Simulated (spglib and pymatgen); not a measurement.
**Eu$_{2}$Sn: one structure**

Eu$_{2}$Sn: orthorhombic, a = 7.3044 Å, b = 5.5265 Å, c = 9.7952 Å, α = 90.00°, β = 90.00°, γ = 90.00°.

**Question.** Give the spacings of the planes (-1 3 1) and (0 1 -1) and the angle between them.

**Answer.** d(-1 3 1) = 1.757 Å, d(0 1 -1) = 4.813 Å, angle between normals 42.0°; both lie in the zone [-4 -1 -1].

**Question.** Give the spacings of the planes (311) and (302) and the angle between them.

**Answer.** d(311) = 2.173 Å, d(302) = 2.180 Å, angle between normals 26.1°; both lie in the zone [2 -3 -3].

**Question.** Give the spacings of the planes (2 -1 -1) and (0 -2 3) and the angle between them.

**Answer.** d(2 -1 -1) = 2.909 Å, d(0 -2 3) = 2.109 Å, angle between normals 77.9°; both lie in the zone [-5 -6 -4].

Coordinates from mp-1213070 of the Materials Project (computed, not measured). Worked out with spglib and pymatgen to 0.01 Å.
